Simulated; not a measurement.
# Cu/BN/Cu: the effect of an inserted layer, part 2 of 3

Aim: how does a layer inserted at one face change the conductance of Cu/BN/Cu? Both electrodes are Cu fcc(111); the barrier is BN wurtzite(0001) (whole bilayers). In the first transport cell, after relaxation, the nearest pair of electrode and barrier is Cu–N at 2.00 Å, along the normal, at the lower face and Cu–N at 2.42 Å, along the normal, at the upper one. Added layers are forced onto the same net, whatever their own spacing. All share a net of side 2.567 Å, which strains the lower electrode by +0.0 % and the barrier by +0.3 %, against typed lattice constants near PBE's. The first steps treat the bulk electrodes alone.

PBE DFT, plane waves, PAW files (the session's first sound run).

So far, transmission at the Fermi level (a spin, zone mean): step 4 (the open system: T(E), inserted clean, atomic planes in the barrier 8) 0.0199; step 5 (conductance, inserted clean, atomic planes in the barrier 8) 0.0192. Also channels of the lower lead: step 4 0.806; step 5 0.794.

## 7. T(E) of the junction, inserted 2 monolayer of Mg at the left face, gap between the electrodes 16.03 Å

This step: PBE DFT, plane waves, PAW files; ballistic transmission by layer matching between semi-infinite leads.

System of this step: Cu/2 monolayer of Mg/BN/Cu. The cell holds 26 atoms: 16 Cu, 2 Mg, 4 N and 4 B. Its edges and angles: a = 2.567 Å, b = 2.567 Å, c = 59.383 Å, α = 90.0°, β = 90.0°, γ = 120.0°. Regions: left electrode, 8 atoms (8 Cu); barrier, 10 atoms (2 Mg, 4 N and 4 B); right electrode, 8 atoms (8 Cu). Vacuum lies along c.

A wide window again for the changed junction, to set beside the clean one.

input.yaml

```yaml
crystal:
  lattice:
    - [2.567, 0.0, 0.0]
    - [-1.2835, 2.2230872115, 0.0]
    - [0.0, 0.0, 59.3826892233]
  atoms:
    - { symbol: Cu, position: [0.66666667, 0.33333333, 0.1178794711] }
    - { symbol: Cu, position: [0.0, 0.0, 0.153152844] }
    - { symbol: Cu, position: [0.33333333, 0.66666667, 0.1884262168] }
    - { symbol: Cu, position: [0.66666667, 0.33333333, 0.2236995896] }
    - { symbol: Cu, position: [0.0, 0.0, 0.2589729624] }
    - { symbol: Cu, position: [0.33333333, 0.66666667, 0.2942463353] }
    - { symbol: Cu, position: [0.66666667, 0.33333333, 0.3295197081] }
    - { symbol: Cu, position: [0.0, 0.0, 0.3647997446] }
    - { symbol: Mg, position: [0.33333333, 0.66666667, 0.4038420929] }
    - { symbol: Mg, position: [0.66666667, 0.33333333, 0.4507254945] }
    - { symbol: "N", position: [0.66666667, 0.33333333, 0.4864001517] }
    - { symbol: B, position: [0.0, 0.0, 0.4940151555] }
    - { symbol: "N", position: [0.0, 0.0, 0.5220974341] }
    - { symbol: B, position: [0.66666667, 0.33333333, 0.5301927902] }
    - { symbol: "N", position: [0.66666667, 0.33333333, 0.5579134101] }
    - { symbol: B, position: [0.0, 0.0, 0.5660419754] }
    - { symbol: "N", position: [0.0, 0.0, 0.5939124937] }
    - { symbol: B, position: [0.66666667, 0.33333333, 0.602193848] }
    - { symbol: Cu, position: [0.0, 0.0, 0.6347920334] }
    - { symbol: Cu, position: [0.33333333, 0.66666667, 0.6704802919] }
    - { symbol: Cu, position: [0.66666667, 0.33333333, 0.7057536647] }
    - { symbol: Cu, position: [0.0, 0.0, 0.7410270376] }
    - { symbol: Cu, position: [0.33333333, 0.66666667, 0.7763004104] }
    - { symbol: Cu, position: [0.66666667, 0.33333333, 0.8115737832] }
    - { symbol: Cu, position: [0.0, 0.0, 0.846847156] }
    - { symbol: Cu, position: [0.33333333, 0.66666667, 0.8821205289] }
kpoints:
  mp_grid: { grid: [12, 12, 1] }
scf:
  occupations: { method: fermi_dirac, width: 0.1 }
  max_iter: 150
hamiltonian:
  xc: pbe
output:
  transmission:
    kmesh: [18, 18]
    e_range: [-4, 2]
    de: 0.1
    leads: [[3, 4], [22, 23]]
  dos: { projected: true, e_range: [-6, 5], de: 0.05 }
  write_potential: true
  write_density: true
  volumetric_format: npy
  elf: true
```

Started as:

```console
$ dft run input.yaml --threads 4 --pin off --max-ram 12288MiB --backend cpu --events-out ev --progress --plain --runs-dir out
```

It took 2.3 min on 4 threads of Arm Neoverse V1, shared host; peak memory 2.6 GiB; 9.1 min of CPU time.

Numbers from this step:

| Quantity | Value |
| --- | --- |
| free energy | -112014.7710 eV |
| Fermi energy | 10.94 eV |
| transmission at the Fermi level (a spin, zone mean) | 0.04506 |
| channels of the lower lead | 0.8056 |
| channels of the upper lead | 0.8056 |
| potential step in the lower lead | 27.1 meV |

One spin. Transmission, zone mean against energy, zero at the Fermi level:

```tsv
energy (eV)	transmission, zone mean
-4.00	0.105
-3.80	0.0611
-3.70	0.0989
-3.60	0.129
-3.50	0.0584
-3.40	0.0570
-3.20	0.0793
-3.10	0.0864
-3.00	0.0539
-2.90	0.0594
-2.70	0.0611
-2.50	0.0964
-2.40	0.0879
-2.20	0.0999
-2.10	0.130
-2.00	0.174
-1.90	0.148
-1.70	0.120
-1.60	0.124
-1.40	0.0999
-1.20	0.0933
-1.10	0.0753
-0.90	0.0602
-0.80	0.0548
-0.60	0.0463
-0.40	0.0379
-0.30	0.0379
-0.10	0.0424
0.00	0.0451
0.10	0.0287
0.20	0.0300
0.40	0.0111
0.50	0.00986
0.70	0.00642
0.90	0.00178
1.00	0.00142
1.20	8.3e-4
1.40	6.7e-4
1.50	6.2e-4
1.70	6.7e-4
1.80	7.0e-4
2.00	6.7e-4
```

One spin. The open channels, zone mean by energy, zero at the Fermi level:

```tsv
energy (eV)	lower lead	upper lead
-4.00	1.01	1.06
-3.80	0.972	0.935
-3.70	1.08	1.08
-3.50	1.14	0.991
-3.40	1.36	1.27
-3.20	1.55	1.58
-3.00	1.73	1.66
-2.90	1.75	1.62
-2.70	1.64	1.73
-2.50	1.49	1.53
-2.40	1.64	1.51
-2.20	1.79	1.66
-2.10	1.63	1.80
-1.90	1.70	1.74
-1.70	1.87	1.94
-1.60	1.52	1.83
-1.40	0.577	0.540
-1.20	0.577	0.577
-1.10	0.614	0.577
-0.90	0.676	0.676
-0.80	0.676	0.676
-0.60	0.713	0.713
-0.40	0.731	0.731
-0.30	0.806	0.769
-0.10	0.806	0.806
0.00	0.806	0.806
0.10	0.806	0.806
0.20	0.806	0.806
0.40	0.787	0.787
0.50	0.787	0.787
0.70	0.880	0.880
0.90	0.843	0.843
1.00	0.843	0.843
1.20	0.824	0.843
1.40	0.824	0.824
1.50	0.815	0.815
1.70	0.815	0.815
1.80	0.815	0.815
2.00	0.815	0.815
```

Transmission over k1 and k2. At 0.0000 eV from the Fermi level; zeros and values more than six decades under the largest are shown at that floor.

log10 of the mean of each cell; the least values stand at a floor. Values, 12 rows by 16 columns:
```
-2.6 -2.6 -2.7 -2.6 -2.6 -2.6 -2.6 -2.6 -2.5 -2.7 -3.3 -6.0 -6.0 -6.0 -6.0 -6.0
-2.9 -2.7 -2.4 -2.4 -2.5 -2.6 -2.6 -2.4 -2.4 -2.6 -2.9 -3.5 -6.0 -6.0 -6.0 -6.0
-3.6 -2.6 -2.4 -2.7 -2.6 -2.0 -1.8 -1.9 -2.4 -2.5 -2.5 -2.8 -3.5 -5.0 -6.0 -6.0
-3.1 -2.6 -2.5 -2.8 -1.8 -1.2 -0.8 -0.8 -1.1 -1.7 -2.6 -2.5 -2.7 -3.1 -3.9 -6.0
-2.6 -2.7 -2.4 -2.6 -1.6 -0.8 -0.2 -0.2 -0.3 -0.4 -1.1 -2.1 -2.5 -2.5 -2.7 -3.0
-2.7 -2.5 -2.5 -2.5 -2.0 -1.0 -0.2 -1.1 -1.4 -0.4 -0.4 -1.3 -2.4 -2.4 -2.6 -2.5
-2.6 -2.7 -2.6 -2.5 -2.6 -1.8 -0.9 -0.2 -0.6 -0.4 -0.2 -0.8 -1.7 -2.6 -2.4 -2.7
-2.9 -3.8 -3.1 -2.8 -2.5 -2.6 -1.8 -1.1 -0.5 -0.3 -0.5 -1.0 -1.7 -2.7 -2.4 -2.7
-4.1 -6.0 -6.0 -4.6 -3.1 -2.6 -2.5 -2.8 -2.0 -1.6 -1.5 -1.8 -2.5 -2.7 -2.4 -2.7
-3.3 -6.0 -6.0 -6.0 -4.8 -3.1 -2.7 -2.4 -2.4 -2.6 -2.7 -2.8 -2.6 -2.4 -2.4 -2.7
-2.7 -6.0 -6.0 -6.0 -6.0 -6.0 -2.9 -2.7 -2.6 -2.5 -2.5 -2.5 -2.4 -2.5 -2.6 -2.6
-2.7 -2.7 -2.9 -3.5 -4.3 -3.4 -2.9 -2.6 -2.7 -2.6 -2.8 -3.0 -3.2 -3.0 -2.7 -2.5
```
Columns: k1 (b1) from -0.5 to 0.444; rows upwards: k2 (b2) from -0.5 to 0.444.

Open channels of the lower lead over k1 and k2. At 0.0000 eV from the Fermi level.

Ten even steps from '_' (0.00) to '@' (1.00):
```
@@@@@@@@@@@@@@@@@@@@@@______________
@@@@@@@@@@@@@@@@@@@@@@@@____________
@@@@@@@@@@@@@@@@@@@@@@@@@@__________
@@@@@@@@@@@@@@@@@@@@@@@@@@@@________
@@@@@@@@@@@@@@@@@@@@@@@@@@@@@@______
@@@@@@@@@@@@@@@@@@@@@@@@@@@@@@@@____
@@@@@@@@@@@@@@@@@@@@@@@@@@@@@@@@@@__
@@@@@@@@@@@@@@@@____@@@@@@@@@@@@@@@@
@@@@@@@@@@@@@@@@______@@@@@@@@@@@@@@
@@@@@@@@@@@@@@@@@@____@@@@@@@@@@@@@@
@@__@@@@@@@@@@@@@@@@@@@@@@@@@@@@@@@@
@@____@@@@@@@@@@@@@@@@@@@@@@@@@@@@@@
@@______@@@@@@@@@@@@@@@@@@@@@@@@@@@@
@@________@@@@@@@@@@@@@@@@@@@@@@@@@@
@@__________@@@@@@@@@@@@@@@@@@@@@@@@
@@____________@@@@@@@@@@@@@@@@@@@@@@
@@______________@@@@@@@@@@@@@@@@@@@@
@@@@@@@@@@@@@@@@@@@@@@@@@@@@@@@@@@@@
```
Columns: k1 (b1) from -0.5 to 0.444; rows upwards: k2 (b2) from -0.5 to 0.444.

Projected DOS an atom over height of the atomic layer and energy from the Fermi level. Layers: Cu Cu Cu Cu Cu Cu Cu Cu Mg Mg N B N B N B N B Cu Cu Cu Cu Cu Cu Cu Cu; projections on atoms miss part of the total, and the computed bands can run out at the top of the range; a column is the mean of 2 neighbouring layers, the last of those left over.

Ten even steps from '_' (0.00 states/eV) to '@' (4.79 states/eV), each cell a mean:
```
__________________________
__________________________
__________________________
__________________________
__________________________
__________________________
__________________________
__________________________
__________________________
__________________________
__________________________
__________________________
........____________....::
@@%%%%**__________**%%%%@@
####**##__..______##******
%%######__________######%%
++****##__________##****==
--======__________======--
------==__......__==----::
..::::::__________::......
______________..__________
__________________________
```
Columns: height of the atomic layer (Å) from 8.05 to 51.3 (not evenly spaced); rows upwards: energy from the Fermi level (eV) from -6 to 5.

Electrostatic potential energy in the ca plane at fractional y = 0.333, with atoms of Cu and Mg and N and B within 0.2 Å of it. With pseudopotentials it is smooth inside the atoms' cores, unlike the true potential.

Ten even steps from '0' (-52 eV) to '9' (13 eV), each cell a mean:
```
99999999899999754799966899986689856899976689
99999999999998510489611699962158402799951269
99999999999998400289500599960047301799840059
99999999999998611589733799973268524899962379
98899998889999866799977899987789877999987789
87689998789999988999998899988999998899988999
86689997779999999999998899988999998899988999
87789998789999988899998899988999998899988999
```
Columns run along c (16.0 Å, from fractional 0.36 to 0.62 of the cell; values clipped at the 3rd and 97th percentile), rows up along a (2.6 Å). Atoms in or near the plane, at fractional coordinates: Mg at (0.45, 0.67), N at (0.49, 0.67), B at (0.53, 0.67), N at (0.56, 0.67), B at (0.60, 0.67).

ELF in the ca plane at fractional y = 0.333, with atoms of Cu and Mg and N and B within 0.2 Å of it. It is the smooth field of the valence electrons, not physical close to the nuclei.

Ten even steps from '0' (0.02) to '9' (0.89), each cell a mean:
```
89841267535789721367555321122111221122112111
55850132149846730232157532222222221366212222
32750120049814730110058643222222321388312322
76850144248867730243257522222222221255212222
88841368634789721477544211122111121122122111
56522578621256423677521111112111112111221111
24323577620134324677411112112111112222221111
67632478621367522578522111112111122111121111
```
Columns run along c (16.0 Å, from fractional 0.48 to 0.75 of the cell), rows up along a (2.6 Å). Atoms in or near the plane, at fractional coordinates: N at (0.49, 0.67), B at (0.53, 0.67), N at (0.56, 0.67), B at (0.60, 0.67), Cu at (0.71, 0.67).

Valence density in the ca plane at fractional y = 0.333, with atoms of Cu and Mg and N and B within 0.2 Å of it. It is the smooth field of the valence electrons, not physical close to the nuclei.

Ten steps, logarithmic in the rise over the least value, from '0' (0 e/Å³) to '9' (25 e/Å³), each cell a mean:
```
52111110000000000035301234320122221344310122
84100100000000000278711355420012223455410022
95100000000000000389821455520012123455410012
84101100000000000168611345420012222455310122
42111110000000000023200233310122211233210122
10012321000110000000000012211123210112211122
10013421000210000000000011111123210011111223
11012321000100000000000122211123210122211122
```
Columns run along c (16.0 Å, from fractional 0.33 to 0.60 of the cell), rows up along a (2.6 Å). Atoms in or near the plane, at fractional coordinates: Mg at (0.45, 0.67), N at (0.49, 0.67), B at (0.53, 0.67), N at (0.56, 0.67), B at (0.60, 0.67).

At the Fermi level the transmission is 0.045, as a zone mean for one spin on this coarse mesh. In the worse lead the potential repeats within 27 meV, which the program flags as too much for a lead, so G carries that doubt.

## 8. Conductance, inserted 2 monolayer of Mg at the left face, gap between the electrodes 16.03 Å

The conductance of the changed junction, on the mesh and energies of the first conductance run.

Edit input.yaml of step 7 so:

```diff
@@ -41,10 +41,5 @@
   transmission:
-    kmesh: [18, 18]
-    e_range: [-4, 2]
-    de: 0.1
+    kmesh: [36, 36]
+    e_range: [-0.26, 0.27]
+    de: 0.0375
     leads: [[3, 4], [22, 23]]
-  dos: { projected: true, e_range: [-6, 5], de: 0.05 }
-  write_potential: true
-  write_density: true
-  volumetric_format: npy
-  elf: true
```

The job ended after 2.1 min (4 threads; peak memory 2.2 GiB).

This step gave:

```
transmission at the Fermi level (a spin, zone mean) : 0.03746
channels of the lower lead                          : 0.7940
channels of the upper lead                          : 0.7847
ballistic conductance of the lower lead             : 1.08e15 S/m²
junction conductance                                : 4.86e13 S/m²
error estimates by source, in the log's order       : 0.3, 0, 18.7, 11.7, 9.9 %
resistance-area product beyond the leads            : 0.01966 Ω um²
```

One spin. The transmission, zone mean by energy, zero at the Fermi level:

```tsv
energy (eV)	transmission, zone mean
-0.260	0.0368
-0.223	0.0374
-0.185	0.0381
-0.147	0.0343
-0.110	0.0350
-0.072	0.0359
-0.035	0.0369
0.003	0.0375
0.040	0.0334
0.077	0.0317
0.115	0.0248
0.152	0.0252
0.190	0.0255
0.228	0.0254
0.265	0.0214
```

One spin. Table of open channels, zone mean by energy, zero at the Fermi level:

```tsv
energy (eV)	lower lead	upper lead
-0.260	0.780	0.789
-0.223	0.780	0.780
-0.185	0.780	0.780
-0.147	0.785	0.780
-0.110	0.785	0.780
-0.072	0.785	0.785
-0.035	0.785	0.785
0.003	0.794	0.785
0.040	0.794	0.794
0.077	0.803	0.799
0.115	0.822	0.803
0.152	0.822	0.822
0.190	0.822	0.822
0.228	0.822	0.822
0.265	0.817	0.822
```

Transmission over k1 and k2. At 0.0025 eV from the Fermi level; zeros and values more than six decades under the largest are shown at that floor.

log10 of the mean of each cell; the least values stand at a floor. Values, 12 rows by 16 columns:
```
-2.5 -2.6 -2.8 -2.8 -2.7 -2.7 -2.7 -2.6 -2.6 -2.8 -3.7 -6.0 -6.0 -6.0 -3.8 -3.1
-2.8 -2.7 -2.4 -2.3 -2.4 -2.5 -2.4 -2.4 -2.5 -2.7 -3.1 -4.5 -6.0 -6.0 -6.0 -6.0
-3.3 -2.5 -2.4 -2.7 -2.9 -2.3 -2.2 -2.5 -2.6 -2.4 -2.5 -3.2 -6.0 -6.0 -6.0 -6.0
-3.2 -2.5 -2.5 -3.0 -1.7 -1.2 -0.9 -1.0 -1.4 -2.1 -2.7 -2.5 -2.9 -3.6 -6.0 -6.0
-2.8 -2.6 -2.4 -2.8 -1.4 -0.7 -0.3 -0.3 -0.4 -0.8 -1.6 -2.7 -2.4 -2.7 -2.9 -3.2
-2.6 -2.6 -2.4 -2.7 -1.7 -0.7 -0.3 -6.0 -1.4 -0.4 -0.7 -1.7 -2.7 -2.4 -2.6 -2.6
-2.7 -2.6 -2.6 -2.4 -2.6 -1.4 -0.5 -0.4 -6.0 -0.7 -0.3 -1.1 -2.4 -2.5 -2.5 -2.6
-3.1 -3.4 -3.0 -2.6 -2.5 -2.6 -1.5 -0.8 -0.3 -0.3 -0.5 -1.1 -2.1 -2.8 -2.4 -2.8
-4.2 -6.0 -6.0 -3.8 -2.8 -2.5 -2.7 -2.3 -1.6 -1.3 -1.3 -1.7 -2.7 -2.7 -2.4 -2.8
-3.7 -6.0 -6.0 -6.0 -4.3 -3.0 -2.5 -2.4 -2.6 -2.8 -2.8 -3.0 -2.7 -2.4 -2.4 -2.9
-2.9 -6.0 -6.0 -6.0 -6.0 -3.9 -2.8 -2.6 -2.5 -2.4 -2.4 -2.4 -2.4 -2.4 -2.6 -2.7
-2.8 -2.9 -3.3 -4.0 -4.6 -3.6 -2.9 -2.6 -2.6 -2.7 -2.9 -3.1 -3.1 -3.0 -2.7 -2.5
```
Columns: k1 (b1) from -0.5 to 0.472; rows upwards: k2 (b2) from -0.5 to 0.472.

G = 4.9e13 S/m² (1/G = 0.0206 Ω µm²), 1.9 times the clean junction. The largest error estimate is 19 %, from the mesh across the current. In the worse lead the potential repeats within 27 meV, which the program flags as too much for a lead, so G carries that doubt.

## 9. Relaxation, 18 atoms, inserted 2 monolayer of Hf at the left face

This step: PBE DFT, plane waves, PAW files.

System of this step: Cu/2 monolayer of Hf/BN/Cu. The cell holds 18 atoms: 8 Cu, 2 Hf, 4 N and 4 B. Cell: a = 2.567 Å, b = 2.567 Å, c = 44.841 Å, α = 90.0°, β = 90.0°, γ = 120.0°. Vacuum lies along c.

input.yaml

```yaml
crystal:
  lattice:
    - [2.567, 0.0, 0.0]
    - [-1.2835, 2.2230872115, 0.0]
    - [0.0, 0.0, 44.8410597813]
  atoms:
    - { symbol: Cu, position: [0.0, 0.0, 0.1784079154] }
    - { symbol: Cu, position: [0.33333333, 0.66666667, 0.2251433364] }
    - { symbol: Cu, position: [0.66666667, 0.33333333, 0.2718787573] }
    - { symbol: Cu, position: [0.0, 0.0, 0.3186141783] }
    - { symbol: Hf, position: [0.33333333, 0.66666667, 0.3798420866] }
    - { symbol: Hf, position: [0.66666667, 0.33333333, 0.4360405799] }
    - { symbol: "N", position: [0.66666667, 0.33333333, 0.4920160634] }
    - { symbol: B, position: [0.0, 0.0, 0.5035968363] }
    - { symbol: "N", position: [0.0, 0.0, 0.5390923762] }
    - { symbol: B, position: [0.66666667, 0.33333333, 0.5506731492] }
    - { symbol: "N", position: [0.66666667, 0.33333333, 0.586168689] }
    - { symbol: B, position: [0.0, 0.0, 0.597749462] }
    - { symbol: "N", position: [0.0, 0.0, 0.6332450019] }
    - { symbol: B, position: [0.66666667, 0.33333333, 0.6448257748] }
    - { symbol: Cu, position: [0.0, 0.0, 0.6813858217] }
    - { symbol: Cu, position: [0.33333333, 0.66666667, 0.7281212427] }
    - { symbol: Cu, position: [0.66666667, 0.33333333, 0.7748566636] }
    - { symbol: Cu, position: [0.0, 0.0, 0.8215920846] }
kpoints:
  mp_grid: { grid: [12, 12, 1] }
scf:
  occupations: { method: fermi_dirac, width: 0.1 }
  max_iter: 150
hamiltonian:
  xc: pbe
efield:
  axis: 3
  dipole_correction: true
relax:
  f_tol: 0.04
  max_steps: 60
output:
  forces: true
```

The job ended after 3.1 min (4 threads; peak memory 1.4 GiB).

Step by step:

```tsv
step	energy less that of the first step (eV)	largest force component (eV/Å)
1	0.0000	4.2147
2	-0.8946	1.1818
3	-1.1122	0.2712
4	-1.1234	0.0806
5	-1.1243	0.0224
```

Forces are held to the 6 operations that the run works with; a distortion that breaks them can't arise in this run.

The atoms that moved most (Å):

```tsv
atom	dx	dy	dz	length
Hf5	0.000	0.000	-0.274	0.274
Cu16	0.000	0.000	0.246	0.246
Cu17	0.000	0.000	0.225	0.225
Cu15	0.000	0.000	0.220	0.220
Cu18	0.000	0.000	0.207	0.207
Hf6	0.000	0.000	0.169	0.169
B8	0.000	0.000	-0.147	0.147
B10	0.000	0.000	-0.120	0.120
```

The largest force component on a free atom ends at 0.022 eV/Å. At one or more of this run's solves the program warned of density in the dipole ramp over its bound, where dipole, forces and levels can be off.

(Part 2 of 3 ends here.)

[Logs are printed without paths, hosts, clocks, repeated set-up lines and the standing remarks that a program may print on its own settings, such as how far it seeks lower states.]

[Hosts, paths, dates, database ids (printed as entryN), source tags and the programs' standing remarks are cut or masked in the printed files.]
